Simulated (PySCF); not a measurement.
Gas-phase reaction: 2 Al₂O + Al(OH)₃ ⇌ 5 AlO + 3 H

Computed with PySCF (xtb for GFN2) and rigid-rotor harmonic-oscillator thermochemistry at 1 bar. † marks an energy on the PBE0/def2-TZVP geometry and frequencies; other levels use their own. 6-31G* has spherical d functions here. Open shells (unrestricted): AlO (multiplicity 2), H (multiplicity 2); the rest are closed-shell singlets. GFN2 has no spin-polarisation term. B3LYP is the form with VWN-RPA correlation. Al(OH)₃: computed as isolated molecules; such fragments, hydroxides, amides, oligomers or adducts are transient or little studied in the gas.

GFN2-xTB gives ΔH°(298 K) = 1984 kJ.

Problem. What do LDA/def2-TZVP†, PBE/def2-SVP, B3LYP/6-31G* give?

Solution. LDA/def2-TZVP†: 2311 kJ; PBE/def2-SVP: 2112 kJ; B3LYP/6-31G*: 2171 kJ. For scale, ΔH°(298 K) is 1984 kJ at this level, 2343 kJ at ωB97M-V/def2-TZVP†, and runs from 1984 to 2365 kJ over the 14 levels computed († marks an energy on the PBE0/def2-TZVP geometry).
